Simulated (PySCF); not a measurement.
A structure optimised at PBE-D3(BJ)/def2-SVP, used in a PySCF frequency run:

```xyz
9

Zr     0.0000     0.0000     0.0000
O      1.1194     1.1194    -1.1194
H      1.6761     1.6761    -1.6761
O     -1.1194     1.1194     1.1194
H     -1.6761     1.6761     1.6761
O     -1.1194    -1.1194    -1.1194
H     -1.6761    -1.6761    -1.6761
O      1.1194    -1.1194     1.1194
H      1.6761    -1.6761     1.6761
```

Q: Write its SMILES, formula and point group.

A: [OH][Zr]([OH])([OH])[OH], H4O4Zr, Td

Q: What are its rotational constants (standard atomic weights)?

A: 2.7612, 2.7612, 2.7612 GHz
